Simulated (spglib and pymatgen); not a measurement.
Total pair distribution g(r) of the ideal crystal, all pairs weighted alike, broadened by a Gaussian of σ = 0.08 Å:

```
r (Å) | g(r)
      1.6 |  0.00
      1.7 |  0.02
      1.8 | ### 0.39
      1.9 | ################### 2.25
      2.0 | ############################## 3.55
      2.1 | ############### 1.73
      2.2 | ###### 0.69
      2.3 | ### 0.33
      2.4 |  0.05
      2.5 |  0.01
      2.6 | # 0.11
      2.7 | ### 0.35
      2.8 | ###### 0.66
      2.9 | ############ 1.42
      3.0 | ############## 1.63
      3.1 | ######### 1.11
      3.2 | ########### 1.24
      3.3 | ####################### 2.73
      3.4 | ######################### 2.95
      3.5 | ######### 1.12
      3.6 | ### 0.34
      3.7 | ## 0.25
      3.8 | ###### 0.74
      3.9 | ########### 1.29
      4.0 | ######### 1.09
      4.1 | ######## 0.97
      4.2 | ####### 0.79
      4.3 | ##### 0.59
      4.4 | ### 0.33
      4.5 | # 0.14
      4.6 | #### 0.44
      4.7 | ############ 1.41
      4.8 | ################# 2.01
      4.9 | ########## 1.16
      5.0 | ###### 0.66
      5.1 | ####### 0.87
      5.2 | ######## 0.92
      5.3 | ####### 0.87
      5.4 | ####### 0.85
      5.5 | ###### 0.73
      5.6 | ####### 0.83
      5.7 | ######## 0.96
      5.8 | ############ 1.43
      5.9 | ############### 1.72
      6.0 | ############## 1.67
```

Which structure gives this pair distribution?
A. KLiZnO2, C2/m (No. 12), a = 10.9648 Å, b = 3.3871 Å, c = 8.3350 Å, α = γ = 90.00°, β = 120.07°
B. KLi6IrO6, R-3m, hexagonal axes (No. 166), a = b = 8.2868 Å, c = 7.2173 Å, α = β = 90.00°, γ = 120.00°
C. KLiZn3O4, Cm (No. 8), a = 11.7213 Å, b = 3.3639 Å, c = 8.2771 Å, α = γ = 90.00°, β = 134.42°
D. Li3Zn2SbO6, C2/m (No. 12), a = 5.3198 Å, b = 9.1707 Å, c = 5.2708 Å, α = γ = 90.00°, β = 110.29°

C, KLiZn3O4, Cm (No. 8), a = 11.7213 Å, b = 3.3639 Å, c = 8.2771 Å, α = γ = 90.00°, β = 134.42°

Other candidates: KLi6IrO6, DFT-relaxed, Materials Project mp-14466; KLiZnO2, DFT-relaxed, Materials Project mp-551092; Li3Zn2SbO6, DFT-relaxed, Materials Project mp-557328.

Structure: Materials Project mp-1223469, relaxed with DFT. By spglib and pymatgen, symprec 0.01 Å.
